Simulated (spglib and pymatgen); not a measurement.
Simulated powder pattern, Fe Kα, λ = 1.93735 Å (kinematic, ideal powder, no thermal factors, no anomalous dispersion; the 14 strongest lines at most, above 1 %, up to 2θ = 90°):

```json
[
 {"2θ (°)": "15.83", "I/Imax (%)": "34"},
 {"2θ (°)": "22.46", "I/Imax (%)": "38"},
 {"2θ (°)": "31.97", "I/Imax (%)": "13"},
 {"2θ (°)": "35.87", "I/Imax (%)": "100"},
 {"2θ (°)": "45.76", "I/Imax (%)": "72"},
 {"2θ (°)": "45.85", "I/Imax (%)": "14"},
 {"2θ (°)": "51.55", "I/Imax (%)": "36"},
 {"2θ (°)": "51.63", "I/Imax (%)": "13"},
 {"2θ (°)": "59.54", "I/Imax (%)": "5.6"},
 {"2θ (°)": "61.96", "I/Imax (%)": "39"},
 {"2θ (°)": "71.50", "I/Imax (%)": "24"},
 {"2θ (°)": "75.96", "I/Imax (%)": "43"},
 {"2θ (°)": "80.21", "I/Imax (%)": "13"},
 {"2θ (°)": "89.14", "I/Imax (%)": "32"}
]
```

### Question
Which structure gives this pattern?
A) K2Sn2O3, R-3m, hexagonal axes (No. 166), a = b = 6.0174 Å, c = 14.2025 Å, α = β = 90.00°, γ = 120.00°
B) KCrO2, P6₃/mmc (No. 194), a = b = 3.0602 Å, c = 11.8626 Å, α = β = 90.00°, γ = 120.00°
C) KCr4O8, I4/m (No. 87), a = b = 9.9476 Å, c = 3.0074 Å, α = β = γ = 90.00°
D) KIO3, R3m, hexagonal axes (No. 160), a = b = 6.2032 Å, c = 7.8644 Å, α = β = 90.00°, γ = 120.00°

### Answer
C, KCr4O8, I4/m (No. 87), a = b = 9.9476 Å, c = 3.0074 Å, α = β = γ = 90.00°

Other candidates: KIO3, DFT-relaxed, Materials Project mp-552729; K2Sn2O3, DFT-relaxed, Materials Project mp-7502; KCrO2, DFT-relaxed, Materials Project mp-1079775.

Structure: Materials Project mp-18881, relaxed with DFT. (spglib and pymatgen; tolerance 0.01 Å.)
